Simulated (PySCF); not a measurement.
Gas-phase reaction: 6 AlHCl₂ ⇌ 4 AlCl₃ + Al₂H₆

Energies from PySCF, thermal terms from the rigid-rotor harmonic-oscillator model, ideal gas at 1 bar. † marks an energy on the PBE0/def2-TZVP geometry and frequencies; other levels use their own. 6-31G* has spherical d functions here. All species are closed-shell singlets. B3LYP is the form with VWN-RPA correlation. AlHCl₂, Al₂H₆: computed as isolated molecules; such fragments, hydroxides, amides, oligomers or adducts are transient or little studied in the gas. The harmonic model lacks anharmonicity and excited electronic states, which grow with temperature; levels with a mode under 35 cm⁻¹ are left out.

ΔH° and ΔS° at 298 K: B3LYP/6-31G* -52 kJ, -203 J/K; B3LYP/def2-TZVP† -59 kJ, -203 J/K; BLYP/def2-TZVP† -48 kJ, -203 J/K.

**Question.** With the heat capacities included, give log10 K (1 bar) at 500, 1200, 1600, 2000, 2500 K from B3LYP/6-31G*, B3LYP/def2-TZVP†, BLYP/def2-TZVP†.

**Answer.** 
```json
[
 {"T (K)": "500", "B3LYP/6-31G*": "-5.1", "B3LYP/def2-TZVP†": "-4.4", "BLYP/def2-TZVP†": "-5.6"},
 {"T (K)": "1200", "B3LYP/6-31G*": "-8.0", "B3LYP/def2-TZVP†": "-7.7", "BLYP/def2-TZVP†": "-8.2"},
 {"T (K)": "1600", "B3LYP/6-31G*": "-8.4", "B3LYP/def2-TZVP†": "-8.2", "BLYP/def2-TZVP†": "-8.6"},
 {"T (K)": "2000", "B3LYP/6-31G*": "-8.6", "B3LYP/def2-TZVP†": "-8.5", "BLYP/def2-TZVP†": "-8.8"},
 {"T (K)": "2500", "B3LYP/6-31G*": "-8.8", "B3LYP/def2-TZVP†": "-8.6", "BLYP/def2-TZVP†": "-8.9"}
]
```
